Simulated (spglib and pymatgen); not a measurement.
Space group Fm-3m (No. 225); a = b = c = 9.8566 Å, α = β = γ = 90.00°

```tsv
atom	site	symmetry	x	y	z
Tl	8c	-43m	0.2500	0.2500	0.2500
Mo	4a	m-3m	0.0000	0.0000	0.0000
Cl	24e	4m.m	0.0000	0.0000	0.2416
```

Task: Generate every atomic position in the conventional cell.

Result: 36 atoms, in fractional coordinates:

```tsv
atom	x	y	z
Tl	0.2500	0.2500	0.2500
Tl	0.2500	0.2500	0.7500
Tl	0.2500	0.7500	0.2500
Tl	0.2500	0.7500	0.7500
Tl	0.7500	0.2500	0.2500
Tl	0.7500	0.2500	0.7500
Tl	0.7500	0.7500	0.2500
Tl	0.7500	0.7500	0.7500
Mo	0.0000	0.0000	0.0000
Mo	0.0000	0.5000	0.5000
Mo	0.5000	0.0000	0.5000
Mo	0.5000	0.5000	0.0000
Cl	0.0000	0.0000	0.2416
Cl	0.0000	0.0000	0.7584
Cl	0.0000	0.2416	0.0000
Cl	0.0000	0.2584	0.5000
Cl	0.0000	0.5000	0.2584
Cl	0.0000	0.5000	0.7416
Cl	0.0000	0.7416	0.5000
Cl	0.0000	0.7584	0.0000
Cl	0.2416	0.0000	0.0000
Cl	0.2416	0.5000	0.5000
Cl	0.2584	0.0000	0.5000
Cl	0.2584	0.5000	0.0000
Cl	0.5000	0.0000	0.2584
Cl	0.5000	0.0000	0.7416
Cl	0.5000	0.2416	0.5000
Cl	0.5000	0.2584	0.0000
Cl	0.5000	0.5000	0.2416
Cl	0.5000	0.5000	0.7584
Cl	0.5000	0.7416	0.0000
Cl	0.5000	0.7584	0.5000
Cl	0.7416	0.0000	0.5000
Cl	0.7416	0.5000	0.0000
Cl	0.7584	0.0000	0.0000
Cl	0.7584	0.5000	0.5000
```

Coordinates from mp-29562 of the Materials Project (computed, not measured). (spglib and pymatgen; tolerance 0.01 Å.)
